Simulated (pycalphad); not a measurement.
All values are pycalphad results on the COST 507 light-alloy database (1999) (1 atm), not direct measurements. The database dates from 1999; later assessments differ in places, in temperatures and in the compounds included. Amounts are mole fractions of atoms.

### Question
Give the equilibrium state of Mg-1.8Zn-9.29Cu (at.%) at 600 K.

### Answer
```
T = 600.00 K, P = 101325 Pa, N = 1 mol of atoms
G = -25817 J/mol, H = 5023 J/mol, S = 51.40 J/(mol K)  (SER reference)
chemical potentials (J/mol): Mg -22674, Zn -54514, Cu -50339
phase             fraction      x(Mg)      x(Zn)      x(Cu)
HCP_A3              0.7212     0.9970     0.0030   5.73e-05
CUMG2               0.2312     0.6667       none     0.3333
LAVES_C15           0.0477     0.3352     0.3331     0.3317
```

### Question
Give the equilibrium state of Mg-1.8Zn-9.29Cu (at.%) at 800 K.

### Answer
LIQUID, fraction 0.826, with 2.2 Zn, 11.2 Cu at.%; HCP_A3, fraction 0.174, with 0.14 Zn, 0.04 Cu at.%.

Database names, with the compositions (at.%) that they take in these runs: CUMG2: Mg 67 Cu 33; LAVES_C15: Zn 32-36 Mg 33 Cu 30-34. HCP_A3 is hcp. An entry "none" or "no" means that the model of the phase leaves that element out.
